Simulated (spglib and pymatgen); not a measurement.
Simulated powder pattern, Fe Kα, λ = 1.93735 Å (kinematic, ideal powder, no thermal factors, no anomalous dispersion; the 14 strongest lines at most, above 1 %, up to 2θ = 90°):

| 2θ (°) | I/Imax (%) |
|---|---|
| 42.62 | 61 |
| 42.75 | 12 |
| 43.59 | 19 |
| 43.99 | 100 |
| 45.09 | 17 |
| 46.78 | 25 |
| 48.98 | 62 |
| 49.85 | 18 |
| 50.07 | 22 |
| 54.08 | 19 |
| 54.48 | 45 |
| 74.58 | 14 |
| 77.12 | 13 |
| 85.32 | 20 |

Problem. To which candidate does the pattern belong?
A) LuSiRu, Pnma (No. 62), a = 6.8384 Å, b = 4.2382 Å, c = 7.0346 Å, α = β = γ = 90.00°
B) Sr(GeRu)2, I4/mmm (No. 139), a = b = 4.3217 Å, c = 10.3343 Å, α = β = γ = 90.00°
C) Y(GeRu)2, I4/mmm (No. 139), a = b = 4.2403 Å, c = 9.8294 Å, α = β = γ = 90.00°
D) Lu3Ge3Ru2, Cmcm (No. 63), a = 4.2330 Å, b = 10.6306 Å, c = 13.7341 Å, α = β = γ = 90.00°

Solution. D, Lu3Ge3Ru2, Cmcm (No. 63), a = 4.2330 Å, b = 10.6306 Å, c = 13.7341 Å, α = β = γ = 90.00°

Other candidates: LuSiRu, DFT-relaxed, Materials Project mp-754955; Y(GeRu)2, DFT-relaxed, Materials Project mp-21001; Sr(GeRu)2, DFT-relaxed, Materials Project mp-19787.

The structure is the DFT-relaxed one (GGA, GGA+U or r2SCAN) of Materials Project entry mp-1188368. Analysis: spglib and pymatgen, 0.01 Å.
